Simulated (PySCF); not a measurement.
Gas-phase reaction: SnH3Cl + 6 SnCl3 → 3 SnHCl + 4 SnCl4

Energies from PySCF, thermal terms from the rigid-rotor harmonic-oscillator model, ideal gas at 1 bar. † marks an energy on the PBE0/def2-TZVP geometry and frequencies. Open shells (unrestricted): SnCl3 (multiplicity 2); the rest are closed-shell singlets. Sn: scalar-relativistic def2 core potential, no spin-orbit coupling. SnH3Cl, SnCl3, SnHCl: computed as isolated molecules; such fragments, hydroxides, amides, oligomers or adducts are transient or little studied in the gas.

PBE0/def2-SVP† gives ΔH°(298 K) = -221 kJ.

Problem. What do LDA/def2-TZVP†, PBE0/def2-QZVP†, r2SCAN/def2-TZVP† give?

Solution. LDA/def2-TZVP†: -224 kJ; PBE0/def2-QZVP†: -231 kJ; r2SCAN/def2-TZVP†: -195 kJ. For scale, ΔH°(298 K) is -221 kJ at this level, -290 kJ at ωB97M-V/def2-TZVP†, and runs from -352 to -33 kJ over the 17 levels computed.
